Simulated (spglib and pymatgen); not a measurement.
## TiFeSi structure problem

Space group Ima2 (No. 46); a = 6.941 Å, b = 10.747 Å, c = 6.259 Å, α = β = γ = 90.00°

```json
[
 {"atom": "Ti", "site": "4b", "symmetry": "m..", "x": "0.2500", "y": "0.5034", "z": "0.4161"},
 {"atom": "Ti", "site": "4b", "symmetry": "m..", "x": "0.7500", "y": "0.2264", "z": "0.2649"},
 {"atom": "Ti", "site": "4b", "symmetry": "m..", "x": "0.2500", "y": "0.1959", "z": "0.2994"},
 {"atom": "Fe", "site": "4a", "symmetry": "..2", "x": "0.0000", "y": "0.0000", "z": "0.2513"},
 {"atom": "Fe", "site": "8c", "symmetry": "1", "x": "0.0337", "y": "0.3766", "z": "0.1211"},
 {"atom": "Si", "site": "4b", "symmetry": "m..", "x": "0.2500", "y": "0.5302", "z": "0.0071"},
 {"atom": "Si", "site": "8c", "symmetry": "1", "x": "0.0084", "y": "0.3325", "z": "0.4951"}
]
```

Q: Compute the powder pattern for Co Kα radiation (λ = 1.79026 Å).

A: Simulated powder pattern, Co Kα, λ = 1.79026 Å (kinematic, ideal powder, no thermal factors, no anomalous dispersion; the 30 strongest lines at most, above 1 %, up to 2θ = 90°):

```
2θ (°)  d (Å)  I/Imax (%)    hkl
------  -----  ----------  -----
19.05   5.409         7.9  (011)
29.89   3.470         5.6  (200)
33.47   3.109         6.2  (031)
35.69   2.921         6.7  (211)
35.76   2.915         4.1  (220)
45.30   2.324          42  (202)
45.48   2.316         100  (231)
46.63   2.262         5.1  (310)
47.29   2.232         4.7  (132)
49.62   2.133          88  (222)
49.84   2.124          36  (240)
51.69   2.053         6.7  (150)
51.83   2.048          36  (013)
52.09   2.039          32  (042)
52.25   2.033          33  (051)
52.83   2.012         9.9  (321)
58.46   1.833         5.0  (312)
59.54   1.803          16  (033)
59.97   1.791         6.9  (060)
60.99   1.764          12  (213)
61.23   1.758          11  (242)
61.37   1.754          11  (251)
62.11   1.735          32  (400)
80.97   1.379         6.1  (224)
81.26   1.375         5.7  (253)
81.60   1.370         6.6  (271)
82.90   1.352         7.1  (044)
85.08   1.324          12  (413)
85.29   1.321         9.6  (442)
85.41   1.320          11  (451)
```

The structure is the DFT-relaxed one (GGA, GGA+U or r2SCAN) of Materials Project entry mp-8648. Worked out with spglib and pymatgen to 0.01 Å.
